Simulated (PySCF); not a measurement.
Gas-phase reaction: N2 + 4 CO2 ⇌ 2 NO2 + 4 CO

Computed with PySCF (xtb for GFN2) and rigid-rotor harmonic-oscillator thermochemistry at 1 bar. Table values come from the NASA 1993 polynomials. † marks an energy on the PBE0/def2-TZVP geometry and frequencies; other levels use their own. Open shells (unrestricted): NO2 (multiplicity 2); the rest are closed-shell singlets. GFN2 has no spin-polarisation term. B3LYP is the form with VWN-RPA correlation. The harmonic model lacks anharmonicity and excited electronic states, which grow with temperature; levels with a mode under 35 cm⁻¹ are left out.

log10 K (1 bar standard state):

```json
[
 {"T (K)": "500", "table": "-113.6", "B3LYP/def2-TZVP†": "-113.8", "BLYP/def2-TZVP†": "-109.4", "GFN2-xTB": "-176.8"},
 {"T (K)": "800", "table": "-66.6", "B3LYP/def2-TZVP†": "-66.7", "BLYP/def2-TZVP†": "-64.0", "GFN2-xTB": "-106.2"},
 {"T (K)": "1200", "table": "-40.5", "B3LYP/def2-TZVP†": "-40.6", "BLYP/def2-TZVP†": "-38.8", "GFN2-xTB": "-67.0"},
 {"T (K)": "1400", "table": "-33.1", "B3LYP/def2-TZVP†": "-33.2", "BLYP/def2-TZVP†": "-31.6", "GFN2-xTB": "-55.9"},
 {"T (K)": "2000", "table": "-19.8", "B3LYP/def2-TZVP†": "-19.9", "BLYP/def2-TZVP†": "-18.8", "GFN2-xTB": "-35.8"}
]
```
Ten kJ in ΔG° is worth 1.04 decades in K at 500 K and 0.26 at 2000 K.
